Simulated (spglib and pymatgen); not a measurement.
```cif
data_Er16Ge24Zn20
_chemical_formula_sum 'Er16 Zn20 Ge24'
_space_group_name_H-M_alt 'Cmc21'
_space_group_IT_number 36
_space_group_name_Hall 'C 2c -2'
_cell_length_a 4.23066
_cell_length_b 18.64454
_cell_length_c 15.26674
_cell_angle_alpha 90.000
_cell_angle_beta 90.000
_cell_angle_gamma 90.000
loop_
_atom_site_label
_atom_site_type_symbol
_atom_site_symmetry_multiplicity
_atom_site_Wyckoff_symbol
_atom_site_fract_x
_atom_site_fract_y
_atom_site_fract_z
_atom_site_occupancy
Er1 Er 4 a 0.00000 0.01780 0.73640 1
Er2 Er 4 a 0.00000 0.17470 0.18130 1
Er3 Er 4 a 0.00000 0.16720 0.54010 1
Er4 Er 4 a 0.00000 0.03270 0.00020 1
Zn1 Zn 4 a 0.00000 0.65550 0.00960 1
Zn2 Zn 4 a 0.00000 0.69920 0.36060 1
Zn3 Zn 4 a 0.00000 0.34960 0.21770 1
Zn4 Zn 4 a 0.00000 0.15190 0.86350 1
Zn5 Zn 4 a 0.00000 0.56520 0.42100 1
Ge1 Ge 4 a 0.00000 0.22880 0.00240 1
Ge2 Ge 4 a 0.00000 0.56930 0.14360 1
Ge3 Ge 4 a 0.00000 0.22360 0.72170 1
Ge4 Ge 4 a 0.00000 0.44010 0.09090 1
Ge5 Ge 4 a 0.00000 0.43310 0.36580 1
Ge6 Ge 4 a 0.00000 0.11280 0.35390 1
```

How many optical modes are there at Γ, of which symmetry, and which show in IR and Raman spectra?

Point group mm2, 30 atoms in the primitive cell, 90 modes. Γ = 30A1 + 15A2 + 15B1 + 30B2. Acoustic: A1 + B1 + B2. IR active: 29A1 + 14B1 + 29B2. Raman active: 29A1 + 15A2 + 14B1 + 29B2. Silent: none. (Labels as in phonopy's character tables, standard setting.)…

The structure is the DFT-relaxed one (GGA, GGA+U or r2SCAN) of Materials Project entry mp-1192836. Worked out with spglib and pymatgen to 0.01 Å.
